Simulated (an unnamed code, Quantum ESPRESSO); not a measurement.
# 1T-ZnBrI, 1 layer: biaxial strain by an ASE script, part 2 of 2

How do the band edges of 1T-ZnBrI, 1 layer move against the vacuum when the sheet is stretched?

Quantum ESPRESSO 7.5; plane-wave DFT, PBE, GBRV ultrasoft pseudopotentials; geometry by the unnamed code with PAW datasets.

So far: The starting structure; Relaxation with the unnamed code.

### 3. The script

Under ESM bc1 levels count from the vacuum, or from the mean of the two vacuum levels where the sheet has a dipole, so band edges at unlike strains can be compared.

Level of this step: plane-wave DFT, PBE, GBRV ultrasoft pseudopotentials (Quantum ESPRESSO 7.5).

The input, run.py:

```python
import json
import numpy as np
from ase import Atoms
from ase.calculators.espresso import Espresso, EspressoProfile

profile = EspressoProfile(command='mpirun -n 4 pw.x -nk 4', pseudo_dir='../pseudo')
pseudopotentials = {'Br': 'br_pbe_v1.4.uspp.F.UPF', 'I': 'i_pbe_v1.uspp.F.UPF', 'Zn': 'zn_pbe_v1.uspp.F.UPF'}
system = {'ecutwfc': 40, 'ecutrho': 200, 'occupations': 'smearing', 'smearing': 'fd', 'degauss': 0.002}


def calculator(name, kpts, **extra):
    data = dict(control=dict(tprnfor=True, verbosity='high', disk_io='none'),
                system=system | extra,
                electrons=dict(conv_thr=1e-09, mixing_beta=0.4, mixing_mode='plain',
                               electron_maxstep=100))
    return Espresso(profile=profile, directory=name, pseudopotentials=pseudopotentials, kpts=kpts, input_data=data)


def centre(atoms):
    z = atoms.positions[:, 2]
    atoms.positions[:, 2] -= (z.max() + z.min()) / 2  # ESM wants the slab about z = 0
    return atoms

sheet = Atoms(
    ['I', 'Zn', 'Br'],
    scaled_positions=[
        [0.6666666667, 0.3333333333, 0.4128688198],
        [0.0000000000, 0.0000000000, 0.5078447366],
        [0.3333333333, 0.6666666667, 0.5902348804]],
    cell=[
        [3.966230770388, 0.000000000000, 0.000000000000],
        [-1.983115385194, 3.434856604428, 0.000000000000],
        [0.000000000000, 0.000000000000, 17.459115547500]],
    pbc=True)

rows = []
for strain in [-0.03, -0.015, 0.0, 0.015, 0.03]:
    atoms = sheet.copy()
    atoms.set_cell(sheet.cell.array * [[1 + strain], [1 + strain], [1]], scale_atoms=True)
    atoms = centre(atoms)
    atoms.calc = calculator(f's{strain:+.3f}', (12, 12, 1), assume_isolated='esm', esm_bc='bc1', nbnd=21)
    energy = atoms.get_potential_energy()
    levels = np.array([atoms.calc.get_eigenvalues(kpt=i) for i in range(len(atoms.calc.get_ibz_k_points()))])
    top, bottom = levels[:, 16].max(), levels[:, 17].min()
    direct = (levels[:, 17] - levels[:, 16]).min()
    rows.append([strain, energy, top, bottom, direct])
    print(f'strain {strain:+.3f}: E = {energy:.5f} eV, valence top {top:.3f}, conduction bottom {bottom:.3f}, '
          f'gap {bottom - top:.3f}, least direct gap {direct:.3f} eV')

x, energy, top, bottom, direct = np.array(rows).T
area = np.linalg.norm(np.cross(*sheet.cell[:2]))
stiffness = np.polyfit(x, energy, 2)[0] / area * 16.0218  # C11 + C12, heights clamped
print(f'valence and conduction edges move by {np.polyfit(x, top, 1)[0]:.2f} and {np.polyfit(x, bottom, 1)[0]:.2f} eV per unit biaxial strain')
print(f'C11 + C12 with clamped heights: {stiffness:.1f} N/m')
json.dump(dict(rows=rows, stiffness=stiffness), open('result.json', 'w'))
```

On the command line:

```bash
$ OMP_NUM_THREADS=1 python run.py
```

Log:

```text
strain -0.030: E = -7812.17571 eV, valence top -5.831, conduction bottom -3.751, gap 2.080, least direct gap 2.654 eV
strain -0.015: E = -7812.21488 eV, valence top -5.996, conduction bottom -3.853, gap 2.143, least direct gap 2.612 eV
strain +0.000: E = -7812.22791 eV, valence top -6.147, conduction bottom -3.954, gap 2.193, least direct gap 2.560 eV
strain +0.015: E = -7812.21788 eV, valence top -6.285, conduction bottom -4.054, gap 2.230, least direct gap 2.500 eV
strain +0.030: E = -7812.18773 eV, valence top -6.410, conduction bottom -4.154, gap 2.256, least direct gap 2.433 eV
valence and conduction edges move by -9.65 and -6.71 eV per unit biaxial strain
C11 + C12 with clamped heights: 60.4 N/m
```

The input that ASE wrote for the first run, and its log:

```
&CONTROL
   verbosity        = 'high'
   tprnfor          = .true.
   disk_io          = 'none'
   pseudo_dir       = '../pseudo'
/
&SYSTEM
   nbnd             = 21
   ecutwfc          = 40
   ecutrho          = 200
   occupations      = 'smearing'
   degauss          = 0.002
   smearing         = 'fd'
   assume_isolated  = 'esm'
   esm_bc           = 'bc1'
   ntyp             = 3
   nat              = 3
   ibrav            = 0
/
&ELECTRONS
   electron_maxstep = 100
   conv_thr         = 1e-09
   mixing_mode      = 'plain'
   mixing_beta      = 0.4
/
&IONS
/
&CELL
/
&FCP
/
&RISM
/
ATOMIC_SPECIES
I 126.90447 i_pbe_v1.uspp.F.UPF
Zn 65.38 zn_pbe_v1.uspp.F.UPF
Br 79.904 br_pbe_v1.4.uspp.F.UPF

K_POINTS automatic
12 12 1  0 0 0

CELL_PARAMETERS angstrom
3.84724384727636 0.00000000000000 0.00000000000000
-1.92362192363818 3.33181090629516 0.00000000000000
0.00000000000000 0.00000000000000 17.45911554750000

ATOMIC_POSITIONS angstrom
I 1.9236219238 1.1106036353 -1.5483272731  
Zn 0.0000000000 0.0000000000 0.1098682325  
Br -0.0000000002 2.2212072710 1.5483272731
```

```text
Program PWSCF v.7.5 starts
[citation notice left out]

     Parallel version (MPI & OpenMP), running on       4 processor cores
     Number of MPI processes:                 4
     Threads/MPI process:                     1

     MPI processes distributed on     1 nodes
[... 1 line left out ...]

Warning: card &CELL ignored
Warning: card &FCP ignored
Warning: card &RISM ignored

     Current dimensions of program PWSCF are:
     Max number of different atomic species (ntypx) = 10
     Max number of k-points (npk) =  40000
     Max angular momentum in pseudopotentials (lmaxx) =  4
     Message from routine setup:
     using ibrav=0 with symmetry is DISCOURAGED, use correct ibrav instead

     K-points division:     npool     =       4
     Subspace diagonalization in iterative solution of the eigenvalue problem:
     a serial algorithm will be used

     G-vector sticks info
     --------------------
     sticks:   dense  smooth     PW     G-vecs:    dense   smooth      PW
     Sum         733     583    163                72185    51679    8299

     Using Slab Decomposition

     bravais-lattice index     =            0
     lattice parameter (alat)  =       7.2702  a.u.
     unit-cell volume          =    1510.2502 (a.u.)^3
     number of atoms/cell      =            3
     number of atomic types    =            3
     number of electrons       =        34.00
     number of Kohn-Sham states=           21
     kinetic-energy cutoff     =      40.0000  Ry
     charge density cutoff     =     200.0000  Ry
     scf convergence threshold =      1.0E-09
     mixing beta               =       0.4000
     number of iterations used =            8  plain     mixing
     Exchange-correlation=  SLA  PW   PBX  PBC
                           (   1   4   3   4   0   0   0)

     Effective Screening Medium Method
     =================================
     Boundary Conditions: Vacuum-Slab-Vacuum
     total charge in unit cell        =   0.0000
     grid points for fit at edges     =        4

[... 10 lines left out ...]
     PseudoPot. # 1 for I  read from file:
     ../pseudo/i_pbe_v1.uspp.F.UPF
     Pseudo is Ultrasoft + core correction, Zval =  7.0
     Generated by new atomic code, or converted to UPF format
     Using radial grid of  893 points,  6 beta functions with:
                l(1) =   0
                l(2) =   0
                l(3) =   1
                l(4) =   1
                l(5) =   2
                l(6) =   2
     Q(r) pseudized with  8 coefficients,  rinner =    1.500   1.500   1.500
                                                       1.500   1.500

     PseudoPot. # 2 for Zn read from file:
     ../pseudo/zn_pbe_v1.uspp.F.UPF
     Pseudo is Ultrasoft, Zval = 20.0
     Generated by new atomic code, or converted to UPF format
     Using radial grid of  943 points,  6 beta functions with:
                l(1) =   0
                l(2) =   0
[... 469 lines left out ...]

  -131.1821 -85.3632 -85.3632 -85.3563 -20.7087 -18.5062 -12.3862 -12.3862
   -12.3171 -12.1462 -12.1462 -10.2742  -7.5000  -7.2209  -7.2209  -5.8312
    -5.8312  -3.1772  -1.1757  -0.6736  -0.3151

     occupation numbers
     1.0000   1.0000   1.0000   1.0000   1.0000   1.0000   1.0000   1.0000
     1.0000   1.0000   1.0000   1.0000   1.0000   1.0000   1.0000   1.0000
     1.0000   0.0000   0.0000   0.0000   0.0000

[... 144 lines left out ...]

     the Fermi energy is    -5.2874 ev

!    total energy              =    -574.18437454 Ry
     estimated scf accuracy    <          1.6E-10 Ry
     smearing contrib. (-TS)   =      -0.00000000 Ry
     internal energy E=F+TS    =    -574.18437454 Ry

     The total energy is F=E-TS. E is the sum of the following terms:
     one-electron contribution =     301.38881790 Ry
     hartree contribution      =    -155.05270940 Ry
     xc contribution           =    -116.81926202 Ry
     ewald contribution        =    -603.70122102 Ry

     convergence has been achieved in  17 iterations

     negative rho (up, down):  3.903E-04 0.000E+00

     Forces acting on atoms (cartesian axes, Ry/au):

     atom    1 type  1   force =     0.00000000    0.00000000   -0.01165538
     atom    2 type  2   force =     0.00000000    0.00000000    0.00107464
     atom    3 type  3   force =     0.00000000   -0.00000000    0.01055417
     The non-local contrib.  to forces
     atom    1 type  1   force =     0.00000000    0.00000000    0.09287942
     atom    2 type  2   force =     0.00000000    0.00000000    0.18485914
     atom    3 type  3   force =     0.00000000    0.00000000    0.01443523
     The ionic contribution  to forces
     atom    1 type  1   force =    -0.00000000    0.00000000  -47.48004982
     atom    2 type  2   force =    -0.00000000    0.00000000    1.87266468
     atom    3 type  3   force =     0.00000000   -0.00000000   45.60738514
     The local contribution  to forces
     atom    1 type  1   force =    -0.00000000    0.00000000   47.38969309
     atom    2 type  2   force =     0.00000000   -0.00000000   -2.05642783
     atom    3 type  3   force =     0.00000000   -0.00000000  -45.62953773
     The core correction contribution to forces
     atom    1 type  1   force =     0.00000000   -0.00000000   -0.01418556
     atom    2 type  2   force =     0.00000000    0.00000000    0.00000000
     atom    3 type  3   force =    -0.00000000    0.00000000    0.01828137
     The Hubbard contrib.    to forces
     atom    1 type  1   force =     0.00000000    0.00000000    0.00000000
     atom    2 type  2   force =     0.00000000    0.00000000    0.00000000
     atom    3 type  3   force =     0.00000000    0.00000000    0.00000000
     The SCF correction term to forces
     atom    1 type  1   force =    -0.00000000    0.00000000    0.00000749
     atom    2 type  2   force =    -0.00000000    0.00000000   -0.00002135
     atom    3 type  3   force =     0.00000000   -0.00000000   -0.00000983

     Total force =     0.015760     Total SCF correction =     0.000025
     Message from routine punch:
     Nothing written, as per user request (disk_io='none')

[... 1 line left out ...]

[... 1 line left out ...]

[... 1 line left out ...]

[... 3 lines left out ...]

[... 1 line left out ...]

[... 2 lines left out ...]

[... 1 line left out ...]

[... 1 line left out ...]

=------------------------------------------------------------------------------=
   JOB DONE.
=------------------------------------------------------------------------------=
```

This step gave:

- biaxial stiffness: 60.37 N/m

The band edge from the vacuum level by biaxial strain:

```tsv
biaxial strain (%)	valence top (eV)	conduction bottom (eV)
-3.00	-5.83	-3.75
-1.50	-6.00	-3.85
0.00	-6.15	-3.95
1.50	-6.28	-4.05
3.00	-6.41	-4.15
```

Gap against biaxial strain:

```tsv
biaxial strain (%)	on the mesh (eV)	least direct (eV)
-3.00	2.08	2.65
-1.50	2.14	2.61
0.00	2.19	2.56
1.50	2.23	2.50
3.00	2.26	2.43
```

Energy over the lowest against biaxial strain:

```tsv
biaxial strain (%)	energy over the lowest (meV)
-3.00	52.2
-1.50	13.0
0.00	0
1.50	10.0
3.00	40.2
```

### 4. Running the series: PBE, SSSP efficiency

Level of this step: plane-wave DFT, PBE, SSSP efficiency pseudopotentials (Quantum ESPRESSO 7.5).

run.py, as its differences from the input of step 3:

```diff
@@ -6,4 +6,4 @@
 profile = EspressoProfile(command='mpirun -n 4 pw.x -nk 4', pseudo_dir='../pseudo')
-pseudopotentials = {'Br': 'br_pbe_v1.4.uspp.F.UPF', 'I': 'i_pbe_v1.uspp.F.UPF', 'Zn': 'zn_pbe_v1.uspp.F.UPF'}
-system = {'ecutwfc': 40, 'ecutrho': 200, 'occupations': 'smearing', 'smearing': 'fd', 'degauss': 0.002}
+pseudopotentials = {'Br': 'br_pbe_v1.4.uspp.F.UPF', 'I': 'I.pbe-n-kjpaw_psl.0.2.UPF', 'Zn': 'Zn_pbe_v1.uspp.F.UPF'}
+system = {'ecutwfc': 45, 'ecutrho': 360, 'occupations': 'smearing', 'smearing': 'fd', 'degauss': 0.002}
```

On the command line:

```bash
$ OMP_NUM_THREADS=1 python run.py
```

Log:

```text
strain -0.030: E = -12074.32618 eV, valence top -5.827, conduction bottom -3.758, gap 2.069, least direct gap 2.662 eV
strain -0.015: E = -12074.36502 eV, valence top -5.993, conduction bottom -3.860, gap 2.133, least direct gap 2.621 eV
strain +0.000: E = -12074.37768 eV, valence top -6.144, conduction bottom -3.960, gap 2.184, least direct gap 2.569 eV
strain +0.015: E = -12074.36737 eV, valence top -6.282, conduction bottom -4.060, gap 2.222, least direct gap 2.508 eV
strain +0.030: E = -12074.33688 eV, valence top -6.408, conduction bottom -4.159, gap 2.249, least direct gap 2.442 eV
valence and conduction edges move by -9.67 and -6.67 eV per unit biaxial strain
C11 + C12 with clamped heights: 60.3 N/m
```

Numbers from this step:

- biaxial stiffness: 60.34 N/m

The band edge from the vacuum level by biaxial strain:

```tsv
biaxial strain (%)	valence top (eV)	conduction bottom (eV)
-3.00	-5.83	-3.76
-1.50	-5.99	-3.86
0.00	-6.14	-3.96
1.50	-6.28	-4.06
3.00	-6.41	-4.16
```

Table of gap by biaxial strain:

```tsv
biaxial strain (%)	on the mesh (eV)	least direct (eV)
-3.00	2.07	2.66
-1.50	2.13	2.62
0.00	2.18	2.57
1.50	2.22	2.51
3.00	2.25	2.44
```

Table of energy over the lowest by biaxial strain:

```tsv
biaxial strain (%)	energy over the lowest (meV)
-3.00	51.5
-1.50	12.7
0.00	0
1.50	10.3
3.00	40.8
```

### 5. The arithmetic

Under equal strain ε in the plane, E = A (C11 + C12) ε². From the points at ±1.5 %: d²E/dε² = (13.03 + 10.03 − 2 × 0.00) meV / 0.015² = 102 eV, and 102/(2 × 13.623 Å²) × 16.02 = 60 N/m.

### 6. Results

| Item | Value |
| --- | --- |
| C11 + C12, heights clamped, PBE, GBRV ultrasoft | 60 N/m |
| gap on the mesh at zero strain, PBE, GBRV ultrasoft | 2.19 eV |
| valence top below the mean of the two vacuum levels at zero strain, PBE, GBRV ultrasoft | 6.15 eV |
| shift of the valence top per unit biaxial strain, PBE, GBRV ultrasoft | -9.6 eV |
| shift of the conduction bottom per unit biaxial strain, PBE, GBRV ultrasoft | -6.7 eV |
| C11 + C12, heights clamped, PBE, SSSP efficiency | 60 N/m |
| gap on the mesh at zero strain, PBE, SSSP efficiency | 2.18 eV |
| valence top below the mean of the two vacuum levels at zero strain, PBE, SSSP efficiency | 6.14 eV |
| shift of the valence top per unit biaxial strain, PBE, SSSP efficiency | -9.7 eV |
| shift of the conduction bottom per unit biaxial strain, PBE, SSSP efficiency | -6.7 eV |

In words: The sheet's biaxial stiffness comes to 60 N/m and its gap at zero strain to 2.19 eV (PBE, GBRV ultrasoft). From −3 % to +3 % the gap on the mesh goes from 2.08 to 2.26 eV; it is indirect at every strain. Heights are clamped under strain, which makes a sheet with several atomic planes too stiff. Semilocal gaps are too small. The sheet carries a dipole, so the two faces have unlike vacuum levels and the zero lies between them. Spin-orbit coupling is left out; depending on the atoms that carry the levels of interest, it can split and shift them by tens to hundreds of meV.

[Logs are printed without paths, hosts, clocks, repeated set-up lines and the standing remarks that a program may print on its own settings, such as how far it seeks lower states.]

[Hosts, paths, dates, database ids (printed as entryN), source tags and the programs' standing remarks are cut or masked in the printed files.]

[Maps of the electrostatic potential energy from the unnamed code leave out the sawtooth potential of an applied field or a dipole correction, so their vacuum need not be flat; planar profiles and work functions include it.]
